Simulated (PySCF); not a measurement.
Gas-phase reaction: (CH3)2Si + 2 C4H8 (cis-2-butene) ⇌ Si(CH3)4 + 2 C3H5 (allyl)

Method: PySCF energies plus ideal-gas RRHO corrections (1 bar). † marks an energy on the PBE0/def2-TZVP geometry and frequencies. Open shells (unrestricted): C3H5 (allyl) (multiplicity 2); the rest are closed-shell singlets. (CH3)2Si: computed as isolated molecules; such fragments, hydroxides, amides, oligomers or adducts are transient or little studied in the gas.

PBE/def2-TZVP† gives ΔH°(298 K) = -15 kJ.

**Question.** What do PBE0/def2-SVP†, ωB97M-V/def2-TZVP†, ωB97X-V/def2-TZVP† give?

**Answer.** PBE0/def2-SVP†: -10 kJ; ωB97M-V/def2-TZVP†: -10 kJ; ωB97X-V/def2-TZVP†: -22 kJ. For scale, ΔH°(298 K) is -15 kJ at this level, -10 kJ at ωB97M-V/def2-TZVP†, and runs from -147 to 214 kJ over the 18 levels computed.
